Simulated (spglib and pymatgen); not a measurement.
Space group Cmc2₁ (No. 36); a = 3.1855 Å, b = 11.1711 Å, c = 4.9837 Å, α = β = γ = 90.00°

```json
[
 {"atom": "P", "site": "4a", "symmetry": "m..", "x": "0.0000", "y": "0.0694", "z": "0.8827"},
 {"atom": "P", "site": "4a", "symmetry": "m..", "x": "0.0000", "y": "0.2005", "z": "0.1993"},
 {"atom": "W", "site": "4a", "symmetry": "m..", "x": "0.0000", "y": "0.4065", "z": "0.0010"}
]
```

**Question.** Describe the stacking of atomic layers parallel to (011) and the surface mesh of an ideal cut.

**Answer.** Surface mesh 3.185 Å × 12.232 Å, angle 90.0°, area 38.97 Å². The stacking repeats (up to a lateral shift) every 2.276 Å. Layers (atoms within 0.1 Å grouped), per mesh:

| layer | height (Å) | atoms | gap to next (Å) |
|---|---|---|---|
| 1 | 0.00 | P | 0.41 |
| 2 | 0.41 | P W | 0.22 |
| 3 | 0.63 | P | 0.21 |
| 4 | 0.84 | P | 0.44 |
| 5 | 1.28 | W | 1.00 |

Structure: Materials Project mp-11328, relaxed with DFT. Analysis: spglib and pymatgen, 0.01 Å.
